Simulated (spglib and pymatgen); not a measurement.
La₂CuSn₄ in Amm2

Space group Amm2 (No. 38); a = 4.5715 Å, b = 4.6530 Å, c = 17.7853 Å, α = β = γ = 90.00°

```csv
atom,site,symmetry,x,y,z
La,2a,mm2,0.0000,0.0000,0.9052
La,2b,mm2,0.5000,0.5000,0.6108
Cu,2a,mm2,0.0000,0.0000,0.6938
Sn,2a,mm2,0.0000,0.0000,0.2682
Sn,2b,mm2,0.5000,0.5000,0.2683
Sn,2a,mm2,0.0000,0.0000,0.5501
Sn,2b,mm2,0.5000,0.5000,0.9435
```

All Cu atoms are moved by 0.15 Å along [010], the rest is kept.

**Question.** Which space group has the crystal after this change?

**Answer.** Monoclinic, point group m (order 2, from 4), Pearson symbol mP7. Geometry alone; nothing is said of energy. Sites in one of the equivalent settings:

Space group Pm (No. 6); a = 4.6530 Å, b = 4.5715 Å, c = 9.1919 Å, α = γ = 90.00°, β = 104.66°

```json
[
 {"atom": "La", "site": "1a", "symmetry": "m", "x": "0.9052", "y": "0.0000", "z": "0.8104"},
 {"atom": "La", "site": "1b", "symmetry": "m", "x": "0.1108", "y": "0.5000", "z": "0.2217"},
 {"atom": "Cu", "site": "1a", "symmetry": "m", "x": "0.6616", "y": "0.0000", "z": "0.3876"},
 {"atom": "Sn", "site": "1a", "symmetry": "m", "x": "0.2682", "y": "0.0000", "z": "0.5364"},
 {"atom": "Sn", "site": "1b", "symmetry": "m", "x": "0.7683", "y": "0.5000", "z": "0.5366"},
 {"atom": "Sn", "site": "1a", "symmetry": "m", "x": "0.5501", "y": "0.0000", "z": "0.1002"},
 {"atom": "Sn", "site": "1b", "symmetry": "m", "x": "0.4435", "y": "0.5000", "z": "0.8870"}
]
```

The structure is the DFT-relaxed one (GGA, GGA+U or r2SCAN) of Materials Project entry mp-1223589. By spglib and pymatgen, symprec 0.01 Å.
